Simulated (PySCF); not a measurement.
Precursor series Zr Cl-OH. Gas-phase values, no solvent. One relaxed conformer stands for each flexible species; it need not be the lowest. In the def2 sets, heavy atoms carry core potentials. All members: neutral, multiplicity 1. Level: TPSSh-D3(BJ)/def2-TZVP // PBE-D3(BJ)/def2-SVP (PySCF), beside PBE-D3(BJ)/def2-TZVP // PBE-D3(BJ)/def2-SVP (PySCF) at the same geometries.  Orbital energies are measured against the vacuum level.

```tsv
species	LUMO, PBE (eV)	LUMO, TPSSh-D3(BJ) (eV)
[Zr(Cl)4]	-3.55	-3.21
[Zr(Cl)3(OH)]	-2.86	-2.49
[Zr(Cl)2(OH)2]	-2.17	withheld
[Zr(Cl)(OH)3]	-1.11	-0.65
[Zr(OH)4]	-0.64	-0.20
```

Q: Fit y = a + b·x, y being the LUMO at the first level, to the 4 complete rows by least squares, with x = the PBE value in eV. Give a, b and the rms residual, and predict the withheld value.

A: Means of the 4 rows: x̄ = -2.04, ȳ = -1.6375 eV. Σ(x − x̄)² = 5.7774 and Σ(x − x̄)(y − ȳ) = 6.0044, so b = 1.039 and a = ȳ − b·x̄ = 0.482 eV. The rms residual is 0.014 eV. At x = -2.17 the line gives -1.77 eV. The run for [Zr(Cl)2(OH)2] gave -1.76 eV, so the line is off by 0.01 eV, within twice the rms residual.

Codes: PySCF.
